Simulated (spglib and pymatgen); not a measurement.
Space group I4₁/amd, origin choice 1 (No. 141); a = 7.0653 Å, b = 7.0653 Å, c = 6.2530 Å, α = 90.00°, β = 90.00°, γ = 90.00°

| atom | site | symmetry | x | y | z |
|---|---|---|---|---|---|
| Er | 4b | -4m2 | 0.0000 | 0.0000 | 0.5000 |
| V | 4a | -4m2 | 0.0000 | 0.0000 | 0.0000 |
| O | 16h | .m. | 0.1863 | 0.0000 | 0.1759 |

Problem. Describe the stacking of atomic layers parallel to (110) and the surface mesh of an ideal cut.

Solution. Surface mesh 5.894 Å × 5.894 Å, angle 115.9°, area 31.24 Å². The stacking repeats (up to a lateral shift) every 4.996 Å. Layers (atoms within 0.1 Å grouped), per mesh:

```
layer  height (Å)  atoms  formal charge  gap to next (Å)
-----  ----------  -----  -------------  ---------------
1            0.00     O2             -4             0.64
2            0.64     O2             -4             0.93
3            1.57   Er V             +8             0.93
4            2.50     O2             -4             0.64
5            3.13     O2             -4             0.93
6            4.07   Er V             +8             0.93
```

With formal charges Er +3, V +5, O -2: the layers are charged, but a repeat unit that starts at layer 2 has no dipole, Tasker type II (non-polar for that cut).

Structure: Materials Project mp-18960, relaxed with DFT. (spglib and pymatgen; tolerance 0.01 Å.)
